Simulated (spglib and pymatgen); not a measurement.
**Mg3(PO4)2: a form to analyse**

Data:

```
CELL_PARAMETERS angstrom
      5.07976     0.00000     0.00000
      0.00000     8.19086     0.00000
     -4.54946     0.00000     7.57225
ATOMIC_POSITIONS crystal
  Mg 0.48798 0.85662 0.39125
  Mg 0.51202 0.14338 0.60875
  Mg 0.51202 0.35662 0.10875
  Mg 0.48798 0.64338 0.89125
  Mg 0.50000 0.50000 0.50000
  Mg 0.50000 0.00000 0.00000
  P  0.83683 0.80478 0.80066
  P  0.16317 0.19522 0.19934
  P  0.16317 0.30478 0.69934
  P  0.83683 0.69522 0.30066
  O  0.69289 0.57534 0.14476
  O  0.30711 0.42466 0.85524
  O  0.30711 0.07534 0.35524
  O  0.69289 0.92466 0.64476
  O  0.68270 0.86462 0.23878
  O  0.31730 0.13538 0.76122
  O  0.31730 0.36462 0.26122
  O  0.68270 0.63538 0.73878
  O  0.18281 0.69905 0.37643
  O  0.81719 0.30095 0.62357
  O  0.81719 0.19905 0.12357
  O  0.18281 0.80095 0.87643
  O  0.76039 0.85522 0.94100
  O  0.23961 0.14478 0.05900
  O  0.23961 0.35522 0.55900
  O  0.76039 0.64478 0.44100
```

### Question
Determine the space group and list the independent atoms.

### Answer
Monoclinic, point group 2/m, Pearson symbol mP26; the primitive cell holds 26 atoms. Sites, in one of the equivalent choices of origin:

Space group P2₁/c (No. 14); a = 5.0798 Å, b = 8.1909 Å, c = 8.8338 Å, α = 90.00°, β = 121.00°, γ = 90.00°

```csv
atom,site,symmetry,x,y,z
Mg,4e,1,0.5120,0.3566,0.1088
Mg,2b,-1,0.5000,0.5000,0.5000
P,4e,1,0.1632,0.1952,0.1993
O,4e,1,0.3071,0.0753,0.3552
O,4e,1,0.3173,0.3646,0.2612
O,4e,1,0.8172,0.1990,0.1236
O,4e,1,0.2396,0.1448,0.0590
```

Coordinates from mp-14396 of the Materials Project (computed, not measured). Analysis: spglib and pymatgen, 0.01 Å.
